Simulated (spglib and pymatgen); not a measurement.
LiGaCl₄ in P2₁/c

Space group P2₁/c (No. 14); a = 7.0019 Å, b = 6.5523 Å, c = 12.8580 Å, α = 90.00°, β = 92.86°, γ = 90.00°

```tsv
atom	site	symmetry	x	y	z
Li	4e	1	0.1492	0.0208	0.3676
Ga	4e	1	0.2986	0.3267	0.1020
Cl	4e	1	0.3110	0.3174	0.4501
Cl	4e	1	0.1855	0.6350	0.0674
Cl	4e	1	0.0697	0.1867	0.1903
Cl	4e	1	0.5687	0.3244	0.1919
```

**Question.** Do the factor-group analysis of the Γ-point phonons.

**Answer.** Point group 2/m, 24 atoms in the primitive cell, 72 modes. Γ = 18Ag + 18Bg + 18Au + 18Bu. Acoustic: Au + 2Bu. IR active: 17Au + 16Bu. Raman active: 18Ag + 18Bg. Silent: none. (Labels as in phonopy's character tables, standard setting.)

**Question.** Can this crystal be polar, piezoelectric or chiral, and how many independent tensor components has it?

**Answer.** 
- Point group: 2/m
- Centre of inversion: yes
- Chiral (Sohncke) group: no
- Spontaneous polarisation: forbidden
- Dielectric tensor: 4 independent; non-zero ε11, ε22, ε33, ε13
- Piezoelectric tensor: all zero
- Elastic tensor: 13 independent; non-zero C11, C12, C13, C15, C22, C23, C25, C33, C35, C44, C46, C55, C66

(Cartesian frame: b along y, a along x; Voigt indices.)

Structure: Materials Project mp-28341, relaxed with DFT. Analysis: spglib and pymatgen, 0.01 Å.
